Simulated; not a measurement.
Species: SiClF3, charge 0, singlet. SiClF3 (chloro(trifluoro)silane, SMILES F[Si](F)(F)Cl).
B3LYP-D3(BJ)/def2-TZVP minimum from the program:
```xyz
5

F     -0.8784     1.4362    -0.3376
Si    -0.3311     0.0118     0.0395
F     -1.0319    -1.0516    -0.8819
F     -0.7165    -0.2912     1.5330
Cl     1.6633    -0.0592    -0.1985
```

Total energies in cc-pV(D+d)Z, 32 correlated electrons, 13 frozen orbitals. Open shells are spin-unrestricted; no spin-orbit coupling. Correlated methods leave the cores frozen. No relativity.

| method | program | energy (Eh) | minus CCSDT(Q) (mEh) |
|---|---|---|---|
| HF | unnamed code | -1047.01433 | 818.37 |
| MP2 | unnamed code | -1047.79950 | 33.20 |
| CCSD | unnamed code | -1047.81631 | 16.40 |
| CCSD(T) | unnamed code | -1047.83024 | 2.46 |
| CCSDT(Q) | unnamed code | -1047.83271 | 0.00 |

Rough core times of the program's runs on a shared machine: CCSD(T) under 20 s, CCSDT(Q) 30 min.
